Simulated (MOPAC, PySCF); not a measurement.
C₂H₃BO, SMILES `C=C=BO` (C–B–O–H torsion 180°), neutral singlet in the gas phase. 

Cartesian coordinates (Å):
```xyz
7

C     -1.5747    -0.0544     0.6603
C     -0.2869    -0.1099     0.3672
B      1.0452    -0.1221     0.0549
O      2.3434    -0.2377    -0.2256
H     -2.1419    -0.9355     0.9939
H     -2.1605     0.8734     0.5895
H      2.7754     0.5861    -0.5140
```
Charge 0, spin multiplicity 1.

All levels are single points at this geometry (PBE-D3(BJ)/def2-TZVP); Pople sets use spherical d functions. Orbital energies aren't observables, and empty levels follow the basis.

| level | HOMO (eV) | LUMO (eV) | gap (eV) | dipole (D) | vertical IE, Delta-SCF (eV) |
|---|---|---|---|---|---|
| PBE-D3(BJ)/def2-TZVP in PySCF | -4.69 | -2.62 | 2.08 | 1.81 | 8.00 |
| B3LYP/3-21G in PySCF | -5.23 | -1.37 | 3.86 | 2.16 | – |
| B3LYP/6-31G* in PySCF | -5.22 | -1.40 | 3.82 | 1.95 | 7.81 |
| BP86/6-31G* in PySCF | -4.40 | -2.27 | 2.12 | 1.96 | – |
| M06-2X/6-31G* in PySCF | -6.62 | -0.34 | 6.28 | 1.98 | – |
| PBE/6-31G* in PySCF | -4.29 | -2.18 | 2.11 | 1.95 | 7.77 |
| SVWN5/6-31G* in PySCF | -4.39 | -2.39 | 1.99 | 1.99 | 7.98 |
| HF/STO-3G in PySCF | -5.83 | 5.98 | 11.81 | 1.97 | – |
| PM7 in MOPAC | -8.84 | -1.04 | 7.79 | 2.01 | – |
